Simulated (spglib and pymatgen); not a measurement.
Simulated powder pattern, Cu Kα, λ = 1.54184 Å (kinematic, ideal powder, no thermal factors, no anomalous dispersion; the 14 strongest lines at most, above 1 %, up to 2θ = 90°):

```json
[
 {"2θ (°)": "23.71", "I/Imax (%)": "19"},
 {"2θ (°)": "23.77", "I/Imax (%)": "8.9"},
 {"2θ (°)": "33.67", "I/Imax (%)": "25"},
 {"2θ (°)": "33.82", "I/Imax (%)": "100"},
 {"2θ (°)": "33.87", "I/Imax (%)": "24"},
 {"2θ (°)": "48.51", "I/Imax (%)": "43"},
 {"2θ (°)": "48.64", "I/Imax (%)": "23"},
 {"2θ (°)": "60.31", "I/Imax (%)": "16"},
 {"2θ (°)": "60.46", "I/Imax (%)": "10"},
 {"2θ (°)": "60.57", "I/Imax (%)": "22"},
 {"2θ (°)": "60.59", "I/Imax (%)": "10"},
 {"2θ (°)": "71.14", "I/Imax (%)": "20"},
 {"2θ (°)": "81.04", "I/Imax (%)": "5.7"},
 {"2θ (°)": "81.23", "I/Imax (%)": "7.1"}
]
```

Q: Pick the candidate that matches the pattern.
(A) Fe2B2O5, P-1 (No. 2), a = 3.2118 Å, b = 6.1798 Å, c = 9.3022 Å, α = 104.31°, β = 90.26°, γ = 91.56°
(B) CaFeO3, Pnma (No. 62), a = 5.3234 Å, b = 7.4878 Å, c = 5.2925 Å, α = β = γ = 90.00°
(C) Ca(FeO2)2, Pnma (No. 62), a = 9.2435 Å, b = 3.0257 Å, c = 10.7226 Å, α = β = γ = 90.00°
(D) Ca3Fe2O7, Cmc2₁ (No. 36), a = 19.2841 Å, b = 5.3238 Å, c = 5.2872 Å, α = β = γ = 90.00°

A: B, CaFeO3, Pnma (No. 62), a = 5.3234 Å, b = 7.4878 Å, c = 5.2925 Å, α = β = γ = 90.00°

Other candidates: Ca(FeO2)2, DFT-relaxed, Materials Project mp-20547; Ca3Fe2O7, DFT-relaxed, Materials Project mp-1324016; Fe2B2O5, DFT-relaxed, Materials Project mp-19333.

Structure: Materials Project mp-19115, relaxed with DFT. (spglib and pymatgen; tolerance 0.01 Å.)
